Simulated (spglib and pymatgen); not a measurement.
## Cs₂DyCl₅: a form to analyse

Space group Pnma (No. 62); a = 9.560 Å, b = 7.489 Å, c = 15.322 Å, α = β = γ = 90.00°

```json
[
 {"atom": "Cs", "site": "4c", "symmetry": ".m.", "x": "0.0262", "y": "0.7500", "z": "0.2110"},
 {"atom": "Cs", "site": "4c", "symmetry": ".m.", "x": "0.1660", "y": "0.2500", "z": "0.4161"},
 {"atom": "Dy", "site": "4c", "symmetry": ".m.", "x": "0.1797", "y": "0.2500", "z": "0.0659"},
 {"atom": "Cl", "site": "4a", "symmetry": "-1", "x": "0.0000", "y": "0.0000", "z": "0.0000"},
 {"atom": "Cl", "site": "8d", "symmetry": "1", "x": "0.1638", "y": "0.0056", "z": "0.6191"},
 {"atom": "Cl", "site": "4c", "symmetry": ".m.", "x": "0.2096", "y": "0.7500", "z": "0.4081"},
 {"atom": "Cl", "site": "4c", "symmetry": ".m.", "x": "0.0182", "y": "0.2500", "z": "0.2017"}
]
```

Task: With the formal charges Cs +1, Dy +3, Cl -1, give the electrostatic site potentials and the Ewald energy per formula unit.

Result: Ewald energy -62.64 eV per Cs2DyCl5 (-6043 kJ/mol). Potentials: Cs (4c at 0.026, 0.750, 0.211) -7.78 V, Cs (4c at 0.166, 0.250, 0.416) -7.50 V, Dy (4c) -21.80 V, Cl (4a) 11.07 V, Cl (8d) 8.28 V, Cl (4c at 0.210, 0.750, 0.408) 8.46 V, Cl (4c at 0.018, 0.250, 0.202) 8.49 V (zero of potential: the cell average). This is the point-charge term alone, without repulsion, polarisation or covalency.

Structure: Materials Project mp-540695, relaxed with DFT. By spglib and pymatgen, symprec 0.01 Å.
